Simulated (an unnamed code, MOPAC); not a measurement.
Reaction (SMILES): N#CC#N + 7 [H][H] (H2) -> 2 C (CH4) + 2 N (NH3)

Wanted: energy of full hydrogenation (enthalpy at 298 K), in kcal/mol. Set-up: no spin-orbit coupling; non-relativistic; 6-311+G** with 5d; 6-31G* and kin with 6d, 5d where marked; dispersion terms only where a functional's name holds one. First-principles rows: single points at B3LYP-D3(BJ) geometries (unnamed code), with unscaled harmonic terms from B3LYP/6-31G* at its own minima. Semi-empirical rows: MOPAC heats of formation at their own minima for 298 K. The Hartree-Fock reference of N#CC#N is unstable towards a lower, spin-broken solution.

Measured values: Active Thermochemical Tables 1.112 (ions: stationary electron), as tabulated in the package chemicals; they hold spin-orbit and core effects, anharmonicity. 

Value to compare with, the measured value: -131.5 kcal/mol.

```tsv
level	program	energy of full hydrogenation (enthalpy at 298 K) (kcal/mol)	error
MNDO	MOPAC	-108.3	23.2
HF/3-21G	unnamed code	-134.1	-2.6
SVWN5/6-31G*	unnamed code	-156.7	-25.2
PBE/STO-3G	unnamed code	-122.3	9.2
PBE/6-311+G**	unnamed code	-135.3	-3.8
B3LYP/6-31+G*	unnamed code	-129.1	2.4
PBE/def2-TZVPD	unnamed code	-132.9	-1.4
r2SCAN-D4/def2-TZVPD	unnamed code + dftd4	-135.2	-3.7
B3LYP-D3(BJ)/def2-TZVPD	unnamed code + dftd3	-129.0	2.5
```

Among the 6 habitual levels, SVWN5/6-31G* lies farthest from the measured value (-25.2 kcal/mol); 3 of 6 lie above it, and their mean absolute error is 11.1 kcal/mol, the median 6.5. One case shows no general order.

The levels are drawn from those run, B3LYP/6-31G* more often than the rest, none by its result; runs whose electronic state is in doubt are left out.
